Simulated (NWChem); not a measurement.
Plane-wave run on BeSe (space group F-43m)

```xyz
2
Lattice="0.0000 2.5840 2.5840 2.5840 0.0000 2.5840 2.5840 2.5840 0.0000" Properties=species:S:1:pos:R:3 pbc="T T T"
Be     0.0000     0.0000     0.0000
Se     1.2920     1.2920     1.2920
```

Everything below was run with NWChem. Origin of the cell: Materials Project cell, not relaxed here.

Norm-conserving pseudopotentials with valence charges Be 2, Se 6, fixed occupations, no spin-orbit coupling, density cut at twice the wavefunction cutoff.

The filled d shells of Se are in the core.

Level: LDA (Vosko), Troullier-Martins, cutoff 30 Ha, density from a 4×4×4 mesh. Bands run along Γ–X–U|K–Γ–L–W–X with k in units of the cell's reciprocal vectors.

### Question
What gap does the band structure show, and how wide is the group of occupied bands?

### Answer
It shows an indirect gap along this path of 2.40 eV from Γ to X (smallest direct gap on this path 4.11 eV). The 4 occupied bands reach 13.8 eV below the valence-band top.
